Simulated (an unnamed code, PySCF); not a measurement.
Isomers of C2H6GeO: 1 is C=[CH][GeH2][OH], 2 is C[O][Ge][CH3]; one conformer of each (the lowest of an xTB search), B3LYP-D3(BJ)/def2-TZVP minima.
Isomer 1 (charge 0, multiplicity 1):
```xyz
10

C     -1.71979     0.27604    -0.41544
C     -0.77324    -0.49150     0.11610
Ge     0.98196     0.19806     0.59606
O      2.25729    -0.66070    -0.33665
H     -1.56311     1.33352    -0.60346
H     -2.69659    -0.11334    -0.68427
H     -0.97699    -1.54498     0.28552
H      1.37008    -0.09298     2.05210
H      1.01110     1.70932     0.27647
H      2.10927    -0.61346    -1.28644
```
Isomer 2 (charge 0, multiplicity 1):
```xyz
10

C      1.5459     0.2597    -0.0196
O      1.1770    -0.5674     1.0668
Ge    -0.4425    -1.0817     1.6519
C     -1.6418    -0.1452     0.3191
H      2.1566    -0.3157    -0.7206
H      2.1467     1.0939     0.3521
H      0.6845     0.6627    -0.5575
H     -1.5081     0.9398     0.3563
H     -2.6840    -0.3723     0.5500
H     -1.4342    -0.4737    -0.7033
```

No zero-point or thermal terms.

Rows in 6-31G* carry no dispersion term and start afresh at each structure (6-31G* with six Cartesian d functions); the Pople sets are all-electron and without relativity.

Run with the unnamed code (Gaussian basis) for Hartree–Fock, density functionals and correlated methods; PySCF for 6-31G* rows, the dispersion terms. Values without a source in brackets are computed.

Q: Give the electronic energy of isomer 2 less that of isomer 1 at the level r2SCAN-D4/def2-TZVPP.

A: -1.1 kcal/mol

Q: Give the electronic energy of isomer 2 less that of isomer 1 at the level BHLYP-D4/def2-TZVPP.

A: -1.6 kcal/mol

Q: What electronic energy of isomer 2 less that of isomer 1 does B3LYP/6-31G* give?

A: -12.8 kcal/mol

The unnamed code is a first-principles code.
